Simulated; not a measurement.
Br2Pb, charge -1, doublet, at a GFN2-xTB geometry (such geometries of metal compounds can be far from the true shape) (a state made from the parent by changing its charge; the spin is typed, not shown lowest) (core potentials on Pb) (a gas-phase anion, which may not be bound at this level); B3LYP/def2-SVP.

Here is a job for the program.
Input for the program:
```yaml
crystal:
  periodic: [false, false, false]
  atoms:
    - {symbol: Pb, position_ang: [0.00230907, 0.00052480, 0.72009891]}
    - {symbol: Br, position_ang: [1.27870100, -1.88230304, -0.84628204]}
    - {symbol: Br, position_ang: [-1.28411083, 1.88107350, -0.84080683]}
basis:
  gaussian:
    orbitals: def2-SVP
    final_grid: {core_spheres: 14, valence_spheres: 28, degree: 59}
hamiltonian:
  xc: b3lyp
total_charge: -1
magnetization: {spin_polarized: true, initial_magnetization: 1}
```

What the program printed (banner, timings and long lists left out):

```
Functional definition: B3LYP
953 factors; integrals over basis functions are off by at most 2.4e-4 eV
mean field evaluation 1: about -145331.8379 eV, gradient 1.1e1 eV
mean field evaluation 2: about -145331.9129 eV, gradient 8.9e0 eV
mean field evaluation 4: about -145332.1443 eV, gradient 9.0e-1 eV
mean field evaluation 8: about -145332.1567 eV, gradient 2.0e-2 eV
mean field evaluation 16: about -145332.1567 eV, gradient 8.5e-5 eV
mean field -145332.15672802 eV, -5340.8582500806 hartree, gradient 1.3e-5 eV, S^2 0.751642; 2 other end points of the search recorded, 0 dependent functions left out
reference -145332.15694420 eV, -5340.8582580252 hartree; 47, 46 occupied and 43, 44 virtual orbitals, 953 factors
Total energy: -145332.15694420 eV, -5340.8582580252 hartree
```
